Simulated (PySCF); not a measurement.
Gas-phase reaction: 2 WO₂(OH)₂ + O₂ ⇌ W₂O₆ + 2 H₂O₂

Method: PySCF energies (xtb for GFN2) plus ideal-gas RRHO corrections (1 bar). S°(298 K) at PBE0/def2-TZVP differs from the NASA 1993 table for H₂O₂ (-8 J/mol/K); whether the harmonic model or the table's entry is off was not settled. † marks an energy on the PBE0/def2-TZVP geometry and frequencies; other levels use their own. MP2 and CCSD(T) freeze the core. Open shells (unrestricted): O₂ (multiplicity 3); the rest are closed-shell singlets. GFN2 has no spin-polarisation term. W: scalar-relativistic def2 core potential, no spin-orbit coupling. No R ln 2 is added for the mirror-image form of WO₂(OH)₂, H₂O₂. W₂O₆: computed as isolated molecules; such fragments, hydroxides, amides, oligomers or adducts are transient or little studied in the gas. MP2 isn't extrapolated to the basis-set limit; its ΔH°(298 K) is 392.6 kJ in def2-SVP and 356.4 kJ in def2-TZVPP. CCSD(T) isn't extrapolated to the basis-set limit. The harmonic model lacks anharmonicity and excited electronic states, which grow with temperature; levels with a mode under 35 cm⁻¹ are left out. Internal rotation in H₂O₂ is treated as a harmonic vibration of one conformer, which makes the entropy rough. Soft modes under 120 cm⁻¹ make the harmonic entropy rough for W₂O₆. Warning, large T1 diagnostic: W₂O₆, WO₂(OH)₂ (CCSD(T)/def2-SVP†). Warning, point group unlike the PBE0 one: H₂O₂, WO₂(OH)₂ (GFN2-xTB).

```
level               ΔE electronic, kJ  ΔH°(298 K), kJ  ΔS°(298 K), J/K  ΔG°(1200 K), kJ
------------------  -----------------  --------------  ---------------  ---------------
CCSD(T)/def2-SVP†                 383             394              -30              444
GFN2-xTB                           10              24              -24               68
M06-2X/def2-TZVP†                 390             401              -30              450
MP2/def2-SVP†                     381             393              -30              442
PBE/def2-SVP                      410             419              -33              472
PBE0/def2-QZVP†                   389             401              -30              450
PBE0/def2-TZVP                    394             405              -30              454
ωB97X-V/def2-TZVP†                388             399              -30              448
```
ΔH° is lowest at GFN2-xTB and highest at PBE/def2-SVP. No reference value is set beside these.
